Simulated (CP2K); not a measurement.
Convergence study of the k-point mesh for NaI (I4mm, 2 atoms in the cell)

```xyz
2
Lattice="4.5887 0.0000 0.0000 2.2944 3.9739 0.0000 2.2944 1.3246 3.7467" Properties=species:S:1:pos:R:3 pbc="T T T"
Na     0.0354     0.0204    -0.0289
I      4.5887     2.6493     1.8733
```

Method of the run: LDA (Pade form), GPW, DZVP-MOLOPT-SR-GTH basis, GTH-PADE potentials (GTH_POTENTIALS) in CP2K.

Base settings: CUTOFF = 950 Ry; REL_CUTOFF = 50 Ry; SMEAR/METHOD = FERMI_DIRAC; ELECTRONIC_TEMPERATURE = 116.05 K; KPOINTS/SCHEME = MONKHORST-PACK 3 3 3; XC_FUNCTIONAL = PADE; Na/BASIS_SET = DZVP-MOLOPT-SR-GTH-q9; Na/POTENTIAL = GTH-PADE-q9; I/BASIS_SET = DZVP-MOLOPT-SR-GTH-q7; I/POTENTIAL = GTH-PADE-q7.

Moved along: GAMMA_CENTERED.

The second cell is the first with its lattice scaled by 0.98.

Only quantities that move along the ladder and can be compared are tabulated.

The starting cell has typed, rounded lattice constants, without a prior relaxation at this level. Its lattice was rescaled by up to half a per cent. One atom was moved a little off its site on purpose. Spin-orbit coupling is off. Values carry the incompleteness of an atom-centred basis.

```csv
KPOINTS/SCHEME,free energy less the last step's (meV/atom),energy of the compressed cell less the first (meV/atom),pressure (GPa),gap on the mesh (eV)
MONKHORST-PACK 2 2 2,233.09,18.18,0.81,3.193
MONKHORST-PACK 3 3 3,24.08,-9.24,-1.22,3.314
MONKHORST-PACK 4 4 4,3.51,-13.28,-1.51,3.331
MONKHORST-PACK 5 5 5,0.51,-13.96,-1.55,3.335
MONKHORST-PACK 6 6 6,0.10,-14.09,-1.56,3.335
MONKHORST-PACK 7 7 7,0.02,-14.11,-1.56,3.335
MONKHORST-PACK 8 8 8,0.00,-14.11,-1.56,3.335
MONKHORST-PACK 9 9 9,0.00,-14.11,-1.56,3.335
MONKHORST-PACK 10 10 10,0.00,-14.11,-1.56,3.335
MONKHORST-PACK 11 11 11,0.00,-14.11,-1.56,3.335
MONKHORST-PACK 13 13 13,0.00,-14.11,-1.56,3.335
MONKHORST-PACK 14 14 14,0.00,-14.11,-1.56,3.335
MONKHORST-PACK 16 16 16,0.00,-14.11,-1.56,3.335
MONKHORST-PACK 17 17 17,0.00,-14.11,-1.56,3.335
MONKHORST-PACK 19 19 19,0.00,-14.11,-1.56,3.335
```

Coarsest KPOINTS/SCHEME that holds the pressure within 1 GPa of the last step, with all finer ones: MONKHORST-PACK 3 3 3; the step before is off by 2.4 GPa.

Coarsest KPOINTS/SCHEME that holds the energy of the compressed cell less the first within 1 meV/atom of the last step, with all finer ones: MONKHORST-PACK 4 4 4; the step before is off by 4.9 meV/atom.

The energy difference between the two cells stays within 1 meV/atom of the last step's from MONKHORST-PACK 4 4 4 on, the total only from MONKHORST-PACK 5 5 5 on: much of the error is common to both cells and cancels.
